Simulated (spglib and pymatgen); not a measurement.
The cell below is in an arbitrary setting: basis, origin, orientation and order of atoms are not standard.

```
CELL_PARAMETERS angstrom
      4.26962     4.26962     8.53923
      8.53923     0.00000     0.00000
     -4.26962     0.00000    -4.26962
ATOMIC_POSITIONS crystal
  Ba 0.59279 0.09623 0.82669
  Ba 0.59279 0.59623 0.82669
  Ho 0.09279 0.84623 0.32669
  Nb 0.09279 0.34623 0.32669
  O  0.09279 0.58370 0.32669
  O  0.09279 0.10876 0.85175
  O  0.09279 0.58370 0.80163
  O  0.09279 0.10876 0.32669
  O  0.61785 0.10876 0.37681
  O  0.56773 0.58370 0.27657
```

Q: Find the space group, the conventional cell and the occupied Wyckoff positions.

A: Cubic, point group m-3m, Pearson symbol cF40; the primitive cell holds 10 atoms. Sites, in one of the equivalent choices of origin:

Space group Fm-3m (No. 225); a = b = c = 8.5392 Å, α = β = γ = 90.00°

```json
[
 {"atom": "Ba", "site": "8c", "symmetry": "-43m", "x": "0.2500", "y": "0.2500", "z": "0.2500"},
 {"atom": "Ho", "site": "4b", "symmetry": "m-3m", "x": "0.5000", "y": "0.5000", "z": "0.5000"},
 {"atom": "Nb", "site": "4a", "symmetry": "m-3m", "x": "0.0000", "y": "0.0000", "z": "0.0000"},
 {"atom": "O", "site": "24e", "symmetry": "4m.m", "x": "0.0000", "y": "0.0000", "z": "0.2375"}
]
```

Structure: Materials Project mp-12641, relaxed with DFT. Worked out with spglib and pymatgen to 0.01 Å.
